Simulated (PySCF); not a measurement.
Gas-phase reaction: H2BNH2 + BH2 → 2 BH3 + N

Method: PySCF energies plus ideal-gas RRHO corrections (1 bar). S°(298 K) at PBE0/def2-TZVP differs from the NASA 1993 table for BH2 (+14 J/mol/K); whether the harmonic model or the table's entry is off was not settled. † marks an energy on the PBE0/def2-TZVP geometry and frequencies; other levels use their own. MP2 and CCSD(T) freeze the core. 6-31G* has spherical d functions here. Open shells (unrestricted): BH2 (multiplicity 2), N (multiplicity 4); the rest are closed-shell singlets. B3LYP is the form with VWN-RPA correlation. H2BNH2: computed as isolated molecules; such fragments, hydroxides, amides, oligomers or adducts are transient or little studied in the gas. MP2 isn't extrapolated to the basis-set limit; its ΔH°(298 K) is 412.9 kJ in def2-SVP and 435.2 kJ in def2-TZVPP. CCSD(T) isn't extrapolated to the basis-set limit; its ΔH°(298 K) is 386.3 kJ in def2-SVP and 405.2 kJ in def2-TZVPP. The harmonic model lacks anharmonicity and excited electronic states, which grow with temperature; levels with a mode under 35 cm⁻¹ are left out.

| level | ΔE electronic, kJ | ΔH°(298 K), kJ | ΔS°(298 K), J/K | ΔG°(2000 K), kJ |
|---|---|---|---|---|
| B3LYP/def2-TZVP† | 462 | 441 | 108 | 216 |
| CCSD(T)/def2-SVP† | 408 | 386 | 108 | 162 |
| HF/6-31G* | 193 | 170 | 108 | -55 |
| MP2/def2-SVP† | 434 | 413 | 108 | 188 |
| PBE/def2-SVP | 525 | 505 | 107 | 281 |
| PBE0/def2-QZVP† | 483 | 461 | 108 | 237 |
| PBE0/def2-TZVP | 478 | 457 | 108 | 232 |
| r2SCAN/def2-TZVP† | 470 | 449 | 108 | 224 |
ΔH° is lowest at HF/6-31G* and highest at PBE/def2-SVP. No reference value is set beside these.
